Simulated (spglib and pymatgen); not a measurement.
LaGe3Ru: tetragonal, a = 4.4369 Å, b = 4.4369 Å, c = 10.1401 Å, α = 90.00°, β = 90.00°, γ = 90.00°.

Question: Give the spacings of the planes (010) and (0 1 -1) and the angle between them.

Answer: d(010) = 4.437 Å, d(0 1 -1) = 4.065 Å, angle between normals 23.6°; both lie in the zone [-1 0 0].

Question: Compute d for (233) and (012) and their interplanar angle.

Answer: d(233) = 1.156 Å, d(012) = 3.339 Å, angle between normals 35.5°; both lie in the zone [3 -4 2].

Question: Compute d for (131) and (-1 0 3) and their interplanar angle.

Answer: d(131) = 1.390 Å, d(-1 0 3) = 2.689 Å, angle between normals 94.6°; both lie in the zone [9 -4 3].

Structure: Materials Project mp-1068387, relaxed with DFT. (spglib and pymatgen; tolerance 0.01 Å.)
